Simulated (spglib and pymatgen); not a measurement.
This cell was written in a non-standard basis with a shifted origin.

```cif
data_Cu4O16S4
_chemical_formula_sum 'Cu4 O16 S4'
_space_group_name_H-M_alt 'P 1'
_space_group_IT_number 1
_cell_length_a 4.85156
_cell_length_b 9.68726
_cell_length_c 11.73132
_cell_angle_alpha 65.699
_cell_angle_beta 65.572
_cell_angle_gamma 120.054
loop_
_space_group_symop_operation_xyz
  'x, y, z'
loop_
_atom_site_label
_atom_site_type_symbol
_atom_site_fract_x
_atom_site_fract_y
_atom_site_fract_z
_atom_site_occupancy
Cu1 Cu 0.79729 0.01282 0.26295 1
Cu2 Cu 0.79729 0.51282 0.76295 1
Cu3 Cu 0.79729 0.01282 0.76295 1
Cu4 Cu 0.79729 0.51282 0.26295 1
O1 O 0.16605 0.89490 0.51295 1
O2 O 0.10767 0.44688 0.19822 1
O3 O 0.36901 0.70822 0.69822 1
O4 O 0.11009 0.07876 0.32768 1
O5 O 0.42853 0.13074 0.01295 1
O6 O 0.36529 0.39860 0.01295 1
O7 O 0.48449 0.94688 0.19822 1
O8 O 0.90189 0.63074 0.01295 1
O9 O 0.74583 0.20822 0.69822 1
O10 O 0.09373 0.12704 0.51295 1
O11 O 0.22557 0.31742 0.82768 1
O12 O 0.84875 0.81742 0.82768 1
O13 O 0.48691 0.57876 0.32768 1
O14 O 0.50085 0.89860 0.01295 1
O15 O 0.69269 0.39490 0.51295 1
O16 O 0.22929 0.62704 0.51295 1
S1 S 0.93094 0.94551 0.51295 1
S2 S 0.02902 0.44551 0.51295 1
S3 S 0.66364 0.08013 0.01295 1
S4 S 0.56556 0.58013 0.01295 1
```

Question: What is the symmetry of this crystal? Give space group, standard cell and sites.

Answer: Orthorhombic, point group mmm, Pearson symbol oP24; the primitive cell holds 24 atoms. Sites, in one of the equivalent choices of origin:

Space group Pnma (No. 62); a = 8.385 Å, b = 6.617 Å, c = 4.852 Å, α = 90.00°, β = 90.00°, γ = 90.00°

```tsv
atom	site	symmetry	x	y	z
Cu	4a	-1	0.0000	0.0000	0.0000
S	4c	.m.	0.3173	0.2500	0.0490
O	8d	1	0.3693	0.0647	0.1884
O	4c	.m.	0.1321	0.7500	0.2633
O	4c	.m.	0.1358	0.2500	0.0678
```

Coordinates from mp-20525 of the Materials Project (computed, not measured). Analysis: spglib and pymatgen, 0.01 Å.
